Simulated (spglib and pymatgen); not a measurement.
Li₂CuP₂O₇ in C2/c

Space group C2/c (No. 15); a = 15.5015 Å, b = 5.0106 Å, c = 8.7835 Å, α = γ = 90.00°, β = 115.60°

```
atom  site  symmetry       x       y       z
----  ----  --------  ------  ------  ------
Li      8f         1  0.1889  0.1469  0.0524
Cu      4a        -1  0.0000  0.0000  0.0000
P       8f         1  0.1017  0.3575  0.3168
O       8f         1  0.1036  0.2226  0.1599
O       8f         1  0.0996  0.1475  0.4437
O       8f         1  0.3205  0.0634  0.1069
O       4e         2  0.0000  0.5177  0.2500
```

### Question
Expand the sites to the full conventional cell.

### Answer
48 atoms, in fractional coordinates:

```
atom       x       y       z
----  ------  ------  ------
Li    0.1889  0.1469  0.0524
Li    0.1889  0.8531  0.5524
Li    0.3111  0.3531  0.9476
Li    0.3111  0.6469  0.4476
Li    0.6889  0.3531  0.5524
Li    0.6889  0.6469  0.0524
Li    0.8111  0.1469  0.4476
Li    0.8111  0.8531  0.9476
Cu    0.0000  0.0000  0.0000
Cu    0.0000  0.0000  0.5000
Cu    0.5000  0.5000  0.0000
Cu    0.5000  0.5000  0.5000
P     0.1017  0.3575  0.3168
P     0.1017  0.6425  0.8168
P     0.3983  0.1425  0.6832
P     0.3983  0.8575  0.1832
P     0.6017  0.1425  0.8168
P     0.6017  0.8575  0.3168
P     0.8983  0.3575  0.1832
P     0.8983  0.6425  0.6832
O     0.1036  0.2226  0.1599
O     0.1036  0.7774  0.6599
O     0.3964  0.2774  0.8401
O     0.3964  0.7226  0.3401
O     0.6036  0.2774  0.6599
O     0.6036  0.7226  0.1599
O     0.8964  0.2226  0.3401
O     0.8964  0.7774  0.8401
O     0.0996  0.1475  0.4437
O     0.0996  0.8525  0.9437
O     0.4004  0.3525  0.5563
O     0.4004  0.6475  0.0563
O     0.5996  0.3525  0.9437
O     0.5996  0.6475  0.4437
O     0.9004  0.1475  0.0563
O     0.9004  0.8525  0.5563
O     0.1795  0.4366  0.8931
O     0.1795  0.5634  0.3931
O     0.3205  0.0634  0.1069
O     0.3205  0.9366  0.6069
O     0.6795  0.0634  0.3931
O     0.6795  0.9366  0.8931
O     0.8205  0.4366  0.6069
O     0.8205  0.5634  0.1069
O     0.0000  0.4823  0.7500
O     0.0000  0.5177  0.2500
O     0.5000  0.0177  0.2500
O     0.5000  0.9823  0.7500
```

The structure is the DFT-relaxed one (GGA, GGA+U or r2SCAN) of Materials Project entry mp-6412. By spglib and pymatgen, symprec 0.01 Å.
